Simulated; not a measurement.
HClGe, SMILES `[Cl][GeH]` (lower singlet) (charge 0, multiplicity 1). This singlet lies 1.69 eV below the relaxed triplet at the level composite: frozen-core CCSD(T) with HF/cc-pVQZ and the correlation energy extrapolated as X^-3 from cc-pVTZ and cc-pVQZ, plus CCSDT(Q) minus CCSD(T) in cc-pVDZ // PBE0-D3(BJ)/def2-TZVP.

These are frozen-core fic-MRCISD+Q@CASSCF(10e,8o)/cc-pVTZ // PBE0-D3(BJ)/def2-TZVP values and carry that method's errors.

Input for the program:
```yaml
crystal:
  periodic: [false, false, false]
  atoms:
    - { symbol: Cl, position_ang: [1.549462, -0.318935, -0.000005] }
    - { symbol: Ge, position_ang: [-0.315774, 0.814995, 0.0] }
    - { symbol: H, position_ang: [-1.233686, -0.49606, 0.000005] }
basis:
  gaussian: { orbitals: cc-pVTZ }
correlation:
  method: fic_mrcisd_q
  active_space:
    window: { electrons: 10, orbitals: 8 }
    shells:
      - { species: Cl, l: p, shell: 3 }
      - { species: Ge, l: p, shell: 4 }
      - { species: Ge, l: s, shell: 4 }
      - { species: H, l: s, shell: 1 }
```

Output:

```
Functional definition: HF
1050 factors; integrals over basis functions are off by at most 1.8e-7 eV
mean field evaluation 1: about -68994.3481 eV, gradient 1.3e1 eV
mean field evaluation 2: about -68994.4270 eV, gradient 1.3e1 eV
mean field evaluation 4: about -68995.1348 eV, gradient 1.4e0 eV
mean field evaluation 8: about -68995.1515 eV, gradient 1.8e-4 eV
mean field -68995.15145979 eV, -2535.5250495539 hartree, gradient 2.9e-6 eV, S^2 0.000000; 0 other end points of the search recorded, 0 dependent functions left out; unrestricted orbitals would lower it
reference -68995.15145979 eV, -2535.5250495539 hartree; 25, 25 occupied and 66, 66 virtual orbitals, 1050 factors
state -68996.45124812 eV, -2535.5728158939 hartree
contracted CI cycle   1: correlation 0.00000000 eV, 0.0000000000 hartree, residual 2.97e1 eV
contracted CI cycle   2: correlation -8.15801879 eV, -0.2998016609 hartree, residual 5.45e0 eV
contracted CI cycle   3: correlation -8.47379647 eV, -0.3114062764 hartree, residual 1.21e0 eV
contracted CI cycle   4: correlation -8.49076629 eV, -0.3120299061 hartree, residual 3.21e-1 eV
contracted CI cycle   5: correlation -8.49199328 eV, -0.3120749969 hartree, residual 8.37e-2 eV
contracted CI cycle   6: correlation -8.49207139 eV, -0.3120778675 hartree, residual 2.13e-2 eV
contracted CI cycle   7: correlation -8.49207623 eV, -0.3120780453 hartree, residual 5.66e-3 eV
contracted CI cycle   8: correlation -8.49207659 eV, -0.3120780587 hartree, residual 1.58e-3 eV
state -68996.45124812 eV, -2535.5728158939 hartree; corrected -69005.84530539 eV, -2535.9180411311 hartree
Total energy: -69005.84530539 eV, -2535.9180411311 hartree
Checks for a lower state left out: starts, orbital_swaps
```
